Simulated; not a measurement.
A set of cells, compared by their band gap.

Cell A: HfO2 (P2₁/c), 96 atoms in the cell, the relaxed perfect crystal repeated, atoms not moved again, k-point mesh 2×2×2 on the run's own vectors.

Cell B: a supercell of 96 sites of HfO2 (P2₁/c) with one empty O site amid 4 Hf; spin state with PBE: run without spin, k-point mesh 2×2×2.
```
CELL_PARAMETERS angstrom
     10.32221     0.00000    -0.01022
      0.00000    10.42374     0.00000
     -1.78579     0.00000    10.55442
ATOMIC_POSITIONS crystal
  Hf 0.13939 0.22850 0.35458
  Hf 0.36263 0.27131 0.14623
  Hf 0.36085 0.47671 0.39548
  Hf 0.13821 0.02143 0.10419
  O  0.27567 0.12870 0.01171
  O  0.27614 0.12100 0.26166
  O  0.22443 0.37879 0.24131
  O  0.03469 0.16506 0.17375
  O  0.46708 0.33558 0.32553
  O  0.46646 0.41437 0.07592
  O  0.03341 0.08509 0.42410
  Hf 0.13786 0.22800 0.85372
  Hf 0.36238 0.27184 0.64440
  Hf 0.36282 0.47855 0.89551
  Hf 0.13688 0.02167 0.60407
  O  0.22472 0.37152 0.98773
  O  0.27226 0.13422 0.51076
  O  0.27496 0.12068 0.76155
  O  0.22429 0.37777 0.73353
  O  0.03266 0.16331 0.67478
  O  0.46698 0.33652 0.82627
  O  0.46462 0.41439 0.57527
  O  0.03372 0.08593 0.92430
  Hf 0.13793 0.72802 0.35394
  Hf 0.36209 0.77113 0.14574
  Hf 0.36263 0.97798 0.39529
  Hf 0.13789 0.52181 0.10420
  O  0.22490 0.87147 0.48816
  O  0.27528 0.62876 0.01163
  O  0.27483 0.62167 0.26111
  O  0.22453 0.87845 0.23811
  O  0.03312 0.66410 0.17416
  O  0.46634 0.83587 0.32584
  O  0.46656 0.91416 0.07571
  O  0.03381 0.58531 0.42428
  Hf 0.13790 0.72887 0.85437
  Hf 0.36169 0.77121 0.64582
  Hf 0.36211 0.97865 0.89559
  Hf 0.13751 0.52185 0.60437
  O  0.22458 0.87160 0.98823
  O  0.27499 0.62670 0.51156
  O  0.27538 0.62133 0.76207
  O  0.22423 0.87823 0.73804
  O  0.03350 0.66478 0.67441
  O  0.46625 0.83576 0.82549
  O  0.46560 0.91516 0.57605
  O  0.03343 0.58608 0.92453
  Hf 0.63819 0.22827 0.35427
  Hf 0.86306 0.27136 0.14615
  Hf 0.86239 0.47806 0.39587
  Hf 0.63797 0.02137 0.10407
  O  0.72472 0.37123 0.48861
  O  0.77558 0.12878 0.01184
  O  0.77565 0.12137 0.26165
  O  0.72532 0.37837 0.23864
  O  0.53365 0.16432 0.17402
  O  0.96796 0.33595 0.32625
  O  0.96686 0.41421 0.07562
  O  0.53346 0.08557 0.42408
  Hf 0.63776 0.22884 0.85414
  Hf 0.86181 0.27144 0.64583
  Hf 0.86213 0.47860 0.89582
  Hf 0.63792 0.02146 0.60434
  O  0.72493 0.37156 0.98857
  O  0.77541 0.12832 0.51166
  O  0.77587 0.12146 0.76194
  O  0.72463 0.37876 0.73837
  O  0.53479 0.16484 0.67373
  O  0.96701 0.33647 0.82515
  O  0.96807 0.41245 0.57466
  O  0.53364 0.08567 0.92398
  Hf 0.63783 0.72785 0.35465
  Hf 0.86202 0.77162 0.14595
  Hf 0.86216 0.97831 0.39577
  Hf 0.63806 0.52137 0.10459
  O  0.72437 0.87096 0.48853
  O  0.77524 0.62873 0.01182
  O  0.77538 0.62123 0.26186
  O  0.72451 0.87866 0.23833
  O  0.53349 0.66399 0.17479
  O  0.96643 0.83530 0.32582
  O  0.96647 0.91454 0.07595
  O  0.53372 0.58662 0.42574
  Hf 0.63783 0.72873 0.85445
  Hf 0.86167 0.77137 0.64595
  Hf 0.86214 0.97876 0.89591
  Hf 0.63671 0.52187 0.60377
  O  0.72459 0.87158 0.98836
  O  0.77642 0.62795 0.51211
  O  0.77496 0.62156 0.76176
  O  0.72429 0.87868 0.73851
  O  0.53298 0.66409 0.67483
  O  0.96627 0.83586 0.82595
  O  0.96617 0.91415 0.57596
  O  0.53331 0.58635 0.92501
```

Cell C: a supercell of 96 sites of HfO2 (P2₁/c) with one empty O site amid 4 Hf; N on an O site (4 Hf at 2.11–2.38 Å); N on an O site (3 Hf at 2.03–2.14 Å); the closest two of these centres are 2.3 Å apart, the farthest 3.3 Å; spin state with PBE: run without spin, k-point mesh 2×2×2.
```xyz
95
Lattice="10.3222 0.0000 -0.0102 0.0000 10.4237 0.0000 -1.7858 0.0000 10.5544" Properties=species:S:1:pos:R:3 pbc="T T T"
Hf     0.7522     2.2685     3.6216
Hf     3.4932     2.8211     1.5263
Hf     3.1921     5.0289     4.1214
Hf     1.2669     0.1929     1.0579
O      2.8368     1.3465     0.0875
O      2.3941     1.2402     2.6613
O      1.8666     3.9393     2.6466
O     -0.0045     1.6353     1.8064
O      4.2972     3.5030     3.3654
O      4.6566     4.3653     0.8176
O     -0.4712     0.8489     4.4324
Hf    -0.1002     2.3806     8.9942
Hf     2.6661     2.7513     6.8699
Hf     2.1520     4.9810     9.4437
Hf     0.3680     0.2877     6.3346
O      0.5499     3.8744    10.4414
N      1.8439     1.5853     5.3198
O      1.4609     1.2378     8.0547
O      1.0009     3.9401     7.7094
O     -0.8827     1.7039     7.1213
O      3.3345     3.4410     8.8321
N      3.5470     4.3639     6.0054
O     -1.3000     0.8970     9.7471
Hf     0.8030     7.5994     3.7393
Hf     3.4826     8.0493     1.5601
Hf     3.0122    10.2683     4.1946
Hf     1.2469     5.4346     1.1166
O      1.4527     9.1063     5.1494
O      2.8238     6.5617     0.1296
O      2.3790     6.5099     2.7432
O      1.8798     9.1612     2.5223
O      0.0270     6.8961     1.8570
O      4.2237     8.7131     3.4645
O      4.6717     9.5435     0.8066
O     -0.3909     6.0740     4.5035
Hf    -0.0953     7.6177     9.0478
Hf     2.5796     8.0649     6.8073
Hf     2.1469    10.1995     9.4421
Hf     0.2922     5.5323     6.4503
O      0.5579     9.0897    10.4357
O      1.8780     6.5474     5.3893
O      1.4683     6.4967     8.0580
O      0.9971     9.1600     7.7852
O     -0.8918     6.9205     7.1637
O      3.3324     8.6905     8.7141
O      3.7606     9.5885     6.0973
O     -1.3044     6.1192     9.7849
Hf     5.9750     2.3703     3.7253
Hf     8.6295     2.8371     1.5317
Hf     8.1881     4.9926     4.1883
Hf     6.3995     0.2106     1.0846
O      6.6132     3.8619     5.1582
O      7.9909     1.3445     0.1202
O      7.5286     1.2552     2.7475
O      7.0745     3.9495     2.5170
O      5.2110     1.7228     1.7965
O      9.4219     3.4992     3.4441
O      9.8662     4.2932     0.7959
O      4.7638     0.9008     4.4682
Hf     5.0905     2.3745     9.0487
Hf     7.7429     2.8306     6.8125
Hf     7.3026     5.0010     9.4525
Hf     5.5259     0.2192     6.3757
O      5.7294     3.8778    10.4477
O      7.0957     1.3352     5.3945
O      6.6803     1.2596     8.0405
O      6.1334     3.9348     7.7936
O      4.3674     1.7015     7.1580
O      8.5043     3.5242     8.6949
O      8.9969     4.2931     6.0589
O      3.8872     0.8506     9.7341
Hf     5.9832     7.6322     3.7205
Hf     8.6510     8.0294     1.5295
Hf     8.1804    10.1738     4.1770
Hf     6.3968     5.4421     1.1024
O      6.5767     9.0822     5.1612
O      7.9816     6.5473     0.1257
O      7.5444     6.4726     2.7583
O      7.0538     9.1477     2.5087
O      5.2133     6.9531     1.8226
O      9.3806     8.6758     3.4341
O      9.8600     9.4976     0.7759
O      4.8371     6.0758     4.4039
Hf     5.0606     7.5910     9.0065
Hf     7.7096     8.0455     6.8067
Hf     7.3101    10.1934     9.4462
Hf     5.3942     5.3742     6.3685
O      5.7188     9.0772    10.4256
O      7.0864     6.5473     5.4031
O      6.6278     6.4683     8.0482
O      6.1545     9.1588     7.7901
O      4.3146     6.9656     7.0763
O      8.4964     8.7084     8.7067
O      8.9375     9.5063     6.0601
O      3.8688     6.0865     9.7323
```

Computed with an electronic-structure code (plane waves, PAW), the program's default PAW set, cutoff 420 eV, 500 eV for r2SCAN. The structures are at rest with PBE, within the held lattices; other levels are single points on them. Neutral cells; Fermi-Dirac smearing of at most 0.05 eV in the solids, energies taken to zero width. The lattices are those relaxed with PBE, so at other levels the solids can be strained, which adds to the spread. Larger cells are relaxed from a start prepared with the learned potential CHGNet till forces fall under 0.03 eV/Å, which some starts already meet. No structure search was made; lower ones may exist. Spin-orbit coupling is left out. No correction for cell size. A dispersion term ran beside these levels; it doesn't touch the electrons. Gaps are highest filled to lowest empty Kohn-Sham level on the run's k-point mesh, states of defects and surfaces included; edges off the mesh make the true gap smaller, and under 0.08 eV counts as none; a gap is called direct where the least direct separation is within 0.02 eV of it.

Task: Give the band gap (eV) at the level r2SCAN, cell by cell.

Result: 
| system | r2SCAN |
|---|---|
| A | 4.54 |
| B | 1.97 |
| C | 2.92 |

With r2SCAN the value is lowest for B and highest for A.

Task: And at the other levels?

Result: 
```tsv
system	PBE
A	4.04
B	1.66
C	2.61
```

With PBE the value is lowest for B and highest for A.

The program is a quantum-chemistry and plane-wave code.
